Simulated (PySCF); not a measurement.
Gas-phase reaction: 2 BrF → Br2 + 2 F

Energies from PySCF, thermal terms from the rigid-rotor harmonic-oscillator model, ideal gas at 1 bar. † marks an energy on the PBE0/def2-TZVP geometry and frequencies; other levels use their own. MP2 and CCSD(T) freeze the core. 6-31G* has spherical d functions here. Open shells (unrestricted): F (multiplicity 2, electronic degeneracy 6); the rest are closed-shell singlets. Spin-orbit splitting is ignored; it lowers the true energy and changes the entropy of F. Br: all electrons, no relativistic terms. MP2 isn't extrapolated to the basis-set limit; its ΔH°(298 K) is 259.7 kJ in def2-SVP and 317.5 kJ in def2-TZVPP. CCSD(T) isn't extrapolated to the basis-set limit; its ΔH°(298 K) is 230.9 kJ in def2-SVP and 282.5 kJ in def2-TZVPP. The harmonic model lacks anharmonicity and excited electronic states, which grow with temperature; levels with a mode under 35 cm⁻¹ are left out.

```csv
level,"ΔE electronic, kJ","ΔH°(298 K), kJ","ΔS°(298 K), J/K","ΔG°(800 K), kJ"
BLYP/def2-TZVP†,352,350,109,260
CCSD(T)/def2-TZVPP†,285,283,109,193
HF/6-31G*,0,-3,109,-93
HF/def2-TZVP†,18,16,109,-74
MP2/def2-SVP†,262,260,109,170
PBE/def2-SVP,351,349,108,260
PBE0/def2-TZVP,290,287,109,198
ωB97M-V/def2-TZVP†,311,309,109,219
```
ΔH° is lowest at HF/6-31G* and highest at BLYP/def2-TZVP†. No reference value is set beside these.
